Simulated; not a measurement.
Input and output of a self-consistent single point for CdS (P3m1, 4 atoms in the cell) (unnamed code).

Level of theory: PBEsol, harder PAW files (source: dft) made with PBE (plane waves; the unnamed code).

```yaml
crystal:
  lattice:
    - [2.07621, -3.59610, 0.00000]
    - [2.07621, 3.59610, 0.00000]
    - [0.00000, 0.00000, 6.74016]
  atoms:
    - { symbol: Cd, position: [0.66667, 0.33333, 0.50742] }
    - { symbol: Cd, position: [0.33333, 0.66667, 0.00000] }
    - { symbol: S, position: [0.66667, 0.33333, 0.87700] }
    - { symbol: S, position: [0.33333, 0.66667, 0.37700] }
```

Reference input (self-consistent single point, DFT, PBEsol, plane waves, default PAW files made with PBE): basis.ecutwfc = 30.9 Ry; kpoints.mp_grid.grid = 7 7 4; hamiltonian.xc = pbesol; hamiltonian.pseudopotentials = {kind: paw} (the program's default PAW files); scf.occupations.method = fermi_dirac; scf.occupations.width = 0.0015 Ry. This run's input differs from it in these lines:

Input for the unnamed code:
```diff
@@ -11,3 +11,3 @@
 basis:
-  ecutwfc: 30.9 Ry
+  ecutwfc: 26.8 Ry
 kpoints:
@@ -19,2 +19,3 @@
     kind: paw
+    source: dft
 scf:
```

Output, abridged:

```
SCF iter   1: F=—  HF=-18142.491548 eV  |F-HF|=—  |Δ(HF+E_count)|=         —  Δρ=2.80e-2  dr2=4.93e-1  ethr=3.10e-3  ⟨swp⟩=5.9  Hψ=3721  notcnv=0
all-band conjugate gradients solve this SCF's bands
preconditioner: auto → Resta (q_TF=auto, 2.444 Å⁻¹)
SCF iter   2: F=—  HF=-18142.410145 eV  |F-HF|=—  |Δ(HF+E_count)|=   8.14e-2  Δρ=1.53e-2  dr2=1.40e-1  ethr=9.47e-4  ⟨swp⟩=2.0  Hψ=1207  notcnv=0  defer=48
   [... lines left out ...]
SCF iter   5: F=—  HF=-18142.397861 eV  |F-HF|=—  |Δ(HF+E_count)|=   9.43e-4  Δρ=2.44e-4  dr2=9.13e-5  ethr=1.43e-6  ⟨swp⟩=2.3  Hψ=1402  notcnv=0  defer=48
SCF iter   6: F=—  HF=-18142.397974 eV  |F-HF|=—  |Δ(HF+E_count)|=   1.13e-4  Δρ=8.36e-5  dr2=7.35e-6  ethr=1.75e-7  ⟨swp⟩=2.0  Hψ=1337  notcnv=0  defer=48
SCF iter   7: F=—  HF=-18142.397987 eV  |F-HF|=—  |Δ(HF+E_count)|=   1.28e-5  Δρ=2.05e-5  dr2=5.71e-7  ethr=1.41e-8  ⟨swp⟩=2.0  Hψ=1354  notcnv=0  defer=48
SCF iter   8: F=-18142.397988 eV  HF=-18142.397988 eV  |F-HF|=4.13e-8  |Δ(HF+E_count)|=   5.15e-7  Δρ=5.09e-6  dr2=3.38e-8  ethr=1.92e-10  ⟨swp⟩=10.1  Hψ=4172  notcnv=0
SCF 1 converged in 8 iterations: F = -18142.397988 eV  dr2 = 3.38e-8
Free energy (F): -18142.397988 eV
Internal energy: -18142.397988 eV  (E = F + TS)
E sigma→0 (E₀):  -18142.397988 eV
Fermi energy:    7.104711 eV
--- Forces (eV/Å), atoms counted from 1 ---
  atom   1  Cd    -0.00000000     0.00000000    -0.33905952
  atom   2  Cd    -0.00000000    -0.00000000     0.07853810
  atom   3  S      0.00000000     0.00000000     0.19788871
  atom   4  S      0.00000000    -0.00000000     0.06259662
--- Stress (GPa, compression-positive) ---
       -1.397748       0.000000       0.000000
        0.000000      -1.397748       0.000000
        0.000000       0.000000      -0.391835
  P = ⅓ Tr σ = -1.0624 GPa (-10.624 kbar)
  The stress holds the Pulay correction. Without it, at fixed plane waves, as pw.x and ABINIT print it: P = -12.1728 GPa
```

The run converged in 8 iterations. Against the reference run the pressure moves little (-1.04 to -1.06 GPa), the largest force stays at 0.339 eV/Å and the gap on the mesh goes from 1.042 to 1.057 eV.

The starting cell has typed, rounded lattice constants, without a prior relaxation at this level. Its lattice was rescaled by up to half a per cent. One atom was moved a little off its site on purpose. The unnamed code's pressure includes its estimate of the finite-basis (Pulay) stress. Without the estimate this run gives -12.17 GPa. The cutoff lies below the one recommended for these files.
